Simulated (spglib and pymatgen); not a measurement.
**Cu3Ge: a form to analyse**

```cif
data_Cu6Ge2
_chemical_formula_sum 'Cu6 Ge2'
_space_group_name_H-M_alt 'P 1'
_space_group_IT_number 1
_cell_length_a 5.23466
_cell_length_b 5.23466
_cell_length_c 4.16549
_cell_angle_alpha 90.000
_cell_angle_beta 90.000
_cell_angle_gamma 120.000
loop_
_space_group_symop_operation_xyz
  'x, y, z'
loop_
_atom_site_label
_atom_site_type_symbol
_atom_site_fract_x
_atom_site_fract_y
_atom_site_fract_z
_atom_site_occupancy
Cu1 Cu 0.32923 0.16462 0.75000 1
Cu2 Cu 0.67077 0.83538 0.25000 1
Cu3 Cu 0.16462 0.32923 0.25000 1
Cu4 Cu 0.83538 0.67077 0.75000 1
Cu5 Cu 0.83538 0.16462 0.75000 1
Cu6 Cu 0.16462 0.83538 0.25000 1
Ge1 Ge 0.66667 0.33333 0.25000 1
Ge2 Ge 0.33333 0.66667 0.75000 1
```

Task: Find the space group, the conventional cell and the occupied Wyckoff positions.

Result: Hexagonal, point group 6/mmm, Pearson symbol hP8; the primitive cell holds 8 atoms. Sites, in one of the equivalent choices of origin:

Space group P6₃/mmc (No. 194); a = 5.235 Å, b = 5.235 Å, c = 4.165 Å, α = 90.00°, β = 90.00°, γ = 120.00°

```json
[
 {"atom": "Cu", "site": "6h", "symmetry": "mm2", "x": "0.1646", "y": "0.3292", "z": "0.2500"},
 {"atom": "Ge", "site": "2d", "symmetry": "-6m2", "x": "0.6667", "y": "0.3333", "z": "0.2500"}
]
```

Coordinates from mp-1184021 of the Materials Project (computed, not measured). Worked out with spglib and pymatgen to 0.01 Å.
